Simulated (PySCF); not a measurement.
Gas-phase reaction: 2 C3H8O (1-propanol) → C4H8 (trans-2-butene) + 2 CH3OH

Energies from PySCF (xtb for GFN2), thermal terms from the rigid-rotor harmonic-oscillator model, ideal gas at 1 bar. The comparison is the NASA 1993 polynomial table, which mixes measured and estimated data. S°(298 K) at PBE0/def2-TZVP differs from the NASA 1993 table for C3H8O (1-propanol) (-22 J/mol/K); whether the harmonic model or the table's entry is off was not settled. † marks an energy on the PBE0/def2-TZVP geometry and frequencies; other levels use their own. MP2 freezes the core. 6-31G* has spherical d functions here. All species are closed-shell singlets. B3LYP is the form with VWN-RPA correlation. No R ln 2 is added for the mirror-image form of C3H8O (1-propanol). MP2 isn't extrapolated to the basis-set limit; its ΔH°(298 K) is 120.5 kJ in def2-SVP and 105.2 kJ in def2-TZVPP. The harmonic model lacks anharmonicity and excited electronic states, which grow with temperature; levels with a mode under 35 cm⁻¹ are left out. Internal rotation in C3H8O (1-propanol), C4H8 (trans-2-butene), CH3OH is treated as a harmonic vibration of one conformer, which makes the entropy rough. The table's entry may be an old estimate for C3H8O (1-propanol), C4H8 (trans-2-butene) (not checked at source).

```csv
level,"ΔH°(298 K), kJ",minus table,"ΔG°(1800 K), kJ"
table,97.5,-,-124.8
B3LYP/6-31G*,96.5,-1.0,-195.5
BLYP/def2-TZVP†,57.5,-40.0,-232.7
GFN2-xTB,123.1,25.6,-170.1
HF/def2-TZVP†,72.6,-24.9,-217.6
MP2/def2-SVP†,120.5,23.0,-169.7
PBE/def2-SVP,113.7,16.2,-181.5
PBE/def2-TZVP†,91.4,-6.1,-198.8
ωB97X-V/def2-TZVP†,111.2,13.7,-179.0
```
